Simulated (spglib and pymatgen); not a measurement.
**Eu$_{3}$(GaNi)$_{4}$ structure problem**

Space group I-43m (No. 217); a = b = c = 7.419 Å, α = β = γ = 90.00°

| atom | site | symmetry | x | y | z |
|---|---|---|---|---|---|
| Eu | 6b | -42.m | 0.0000 | 0.0000 | 0.5000 |
| Ga | 8c | .3m | 0.1956 | 0.1956 | 0.1956 |
| Ni | 8c | .3m | 0.3786 | 0.3786 | 0.3786 |

Q: List the strongest reflections for Mo Kα radiation (λ = 0.71073 Å).

A: Simulated powder pattern, Mo Kα, λ = 0.71073 Å (kinematic, ideal powder, no thermal factors, no anomalous dispersion; the 30 strongest lines at most, above 1 %, up to 2θ = 45°):

```csv
2θ (°),d (Å),I/Imax (%),hkl
10.99,3.710,17,(200)
13.48,3.029,22,(211)
15.57,2.623,100,(220)
17.42,2.346,48,(310)
19.10,2.142,13,(222)
20.65,1.983,28,(321)
22.09,1.855,3.4,(400)
23.45,1.749,27,(411)+(330)
24.74,1.659,23,(420)
25.97,1.582,13,(332)
27.14,1.514,28,(422)
28.27,1.455,7.2,(510)+(431)
30.42,1.355,9.1,(521)
31.44,1.312,17,(440)
32.43,1.272,7.7,(530)+(433)
33.40,1.237,18,(442)+(600)
34.35,1.204,8.7,(611)+(532)
35.27,1.173,6.0,(620)
37.05,1.119,16,(622)
37.91,1.094,2.3,(631)
38.76,1.071,1.4,(444)
39.59,1.049,8.0,(543)+(550)
40.41,1.029,7.9,(640)
41.22,1.010,8.8,(721)+(552)
42.01,0.991,11,(642)
44.31,0.942,4.7,(732)+(651)
```

The structure is the DFT-relaxed one (GGA, GGA+U or r2SCAN) of Materials Project entry mp-636287. Analysis: spglib and pymatgen, 0.01 Å.
